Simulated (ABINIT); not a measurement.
ABINIT is run on Si2Ru (P4/mmm, 3 atoms in the cell), and the run fails. The aim is a self-consistent single point with DFT, PBEsol, plane waves, norm-conserving pseudopotentials (PseudoDojo nc-sr-04 PBEsol standard).

Input as run:

```
# Si2Ru, PseudoDojo nc-sr-04 PBEsol standard
pp_dirpath "./"
pseudos "Si.upf, Ru.upf"
acell 3*1.0
rprim
         5.3128629542    0.0000000000    0.0000000000
         0.0000000000    5.3128629542    0.0000000000
         0.0000000000    0.0000000000    9.7392138093
natom 3
ntypat 2
znucl 14 44
typat 1 1 2
xred
         0.5000000000    0.5000000000    0.7205100000
         0.5000000000    0.5000000000    0.2794900000
         0.0000000000    0.0000000000    0.0000000000
ecut 1143 eV
ixc -116133
occopt 7
tsmear 0.00734986
nband 17
kptopt 1
ngkpt 11 11 7
nshiftk 1
shiftk 0 0 0
nstep 60
prtwf 0
prtden 0
prtvol 1
```

Log, with long lists cut:

```
 Perdew, Burke & Ernzerhof SOL
 J. P. Perdew, A. Ruzsinszky, G. I. Csonka, O. A. Vydrov, G. E. Scuseria, L. A. Constantin, X. Zhou, and K. Burke, Phys. Rev. Lett. 100, 136406 (2008)
 Perdew, Burke & Ernzerhof SOL
 J. P. Perdew, A. Ruzsinszky, G. I. Csonka, O. A. Vydrov, G. E. Scuseria, L. A. Constantin, X. Zhou, and K. Burke, Phys. Rev. Lett. 100, 136406 (2008)

--- !ERROR
src_file: m_chkinp.F90
src_line: 4101
mpi_rank: 0
message: |
    For the SCF case, one and only one of the input tolerance criteria
    toldff, tolrff, toldfe or tolvrs must differ from zero, while they are
    toldff=  0.000000E+00, tolrff=  0.000000E+00, toldfe=  0.000000E+00
    and tolvrs=  0.000000E+00 for idtset: 1
    Action: change your input file and resubmit the job.
...

--- !ERROR
src_file: m_chkinp.F90
src_line: 4218
mpi_rank: 0
message: |
    Checking consistency of input data against itself gave 1 inconsistency.
    The details of the problem can be found above (or in output or log file).
    In parallel, the details might not even be printed there. Then, try running in sequential to see the details.
...

 abinit_abort: decision taken to exit. Check above messages for more info
Abort(13) on node 0 (rank 0 in comm 0): application called MPI_Abort(MPI_COMM_WORLD, 13) - process 0

--- !ERROR
src_file: m_chkinp.F90
src_line: 4101
mpi_rank: 0
message: |
    For the SCF case, one and only one of the input tolerance criteria
    toldff, tolrff, toldfe or tolvrs must differ from zero, while they are
    toldff=  0.000000E+00, tolrff=  0.000000E+00, toldfe=  0.000000E+00
    and tolvrs=  0.000000E+00 for idtset: 1
    Action: change your input file and resubmit the job.
...

--- !ERROR
src_file: m_chkinp.F90
src_line: 4218
mpi_rank: 0
message: |
    Checking consistency of input data against itself gave 1 inconsistency.
    The details of the problem can be found above (or in output or log file).
    In parallel, the details might not even be printed there. Then, try running in sequential to see the details.
...
```

Question: Read the log: what does the program object to, and what is the fix?

Answer: The fault is no stopping criterion. The self-consistent loop needs one tolerance to decide when to stop. To fix it, give one tolerance. The program stopped before any SCF iteration.

The sound input it was made from differs as follows (other fixes are possible):
```diff
+tolvrs 1.0e-11
```

With that input, the run converged in 11 iterations: free energy E − TS -2980.72 eV; Fermi level (on the code's own zero) 12.17 eV; pressure 9.20 GPa; largest force (vector length) 0.173 eV/Å (DFT, PBEsol, plane waves, norm-conserving pseudopotentials (PseudoDojo nc-sr-04 PBEsol standard)).

On the sound input: the starting cell comes from a database of computed structures (which also holds hypothetical and non-ambient phases and stackings), without a prior relaxation at this level. Its lattice was rescaled by a random factor within 2.5 % of one. Spin polarisation is off. With a pressure of about 9 GPa the cell is away from its equilibrium volume at this level.
